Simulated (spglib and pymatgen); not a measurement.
Simulated powder pattern, Cu Kα, λ = 1.54184 Å (kinematic, ideal powder, no thermal factors, no anomalous dispersion; the 14 strongest lines at most, above 1 %, up to 2θ = 90°):

| 2θ (°) | I/Imax (%) |
|---|---|
| 23.66 | 15 |
| 28.43 | 82 |
| 39.67 | 100 |
| 41.60 | 81 |
| 51.16 | 16 |
| 54.05 | 13 |
| 58.83 | 30 |
| 65.46 | 6.7 |
| 67.98 | 13 |
| 70.44 | 5.8 |
| 74.61 | 29 |
| 75.92 | 13 |
| 80.61 | 22 |
| 85.26 | 7.0 |

Problem. To which candidate does the pattern belong?
A) LiInRh, P6₃/mmc (No. 194), a = b = 4.3417 Å, c = 5.7032 Å, α = β = 90.00°, γ = 120.00°
B) LiSn5Rh3, Pbcm (No. 57), a = 5.4454 Å, b = 9.7895 Å, c = 12.8683 Å, α = β = γ = 90.00°
C) InRhO3, P2₁/c (No. 14), a = b = 7.7086 Å, c = 10.7916 Å, α = γ = 90.00°, β = 134.23°
D) CeIn2Rh, Cmcm (No. 63), a = 4.4219 Å, b = 10.0619 Å, c = 8.2132 Å, α = β = γ = 90.00°

Solution. A, LiInRh, P6₃/mmc (No. 194), a = b = 4.3417 Å, c = 5.7032 Å, α = β = 90.00°, γ = 120.00°

Other candidates: CeIn2Rh, DFT-relaxed, Materials Project mp-1206576; LiSn5Rh3, DFT-relaxed, Materials Project mp-638141; InRhO3, DFT-relaxed, Materials Project mp-1203220.

Coordinates from mp-1207156 of the Materials Project (computed, not measured). By spglib and pymatgen, symprec 0.01 Å.
